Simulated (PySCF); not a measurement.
Positional isomers: butadiene amino+boryl. Isolated molecules, 0 K electronic values unless said otherwise. One relaxed conformer stands for each flexible species; it need not be the lowest. Strings in code marks are SMILES.

Method: PBE0-D4/def2-TZVP (PySCF). Excitations are Tamm–Dancoff values on a coarser integration grid. The basis has no diffuse functions, so Rydberg states are missing or too high.

```
species         T1 excitation (TDA) (eV)  HOMO–LUMO gap (eV)
--------------  ------------------------  ------------------
`BC(=C)/C=C/N`                      2.21                4.00
`BC(=C)/C=C\N`                      2.14                3.93
`N/C=C(\B)C=C`                      2.42                4.35
`B/C(N)=C/C=C`                      1.77                3.81
`B/C=C/C=C/N`                       2.44                 ___
`N/C=C\C=C\B`                        ___                 ___
```

### Question
What belongs in the gaps?

### Answer

- `B/C=C/C=C/N`, HOMO–LUMO gap (eV): 4.48
- `N/C=C\C=C\B`, T1 excitation (TDA) (eV): 2.28
- `N/C=C\C=C\B`, HOMO–LUMO gap (eV): 4.30
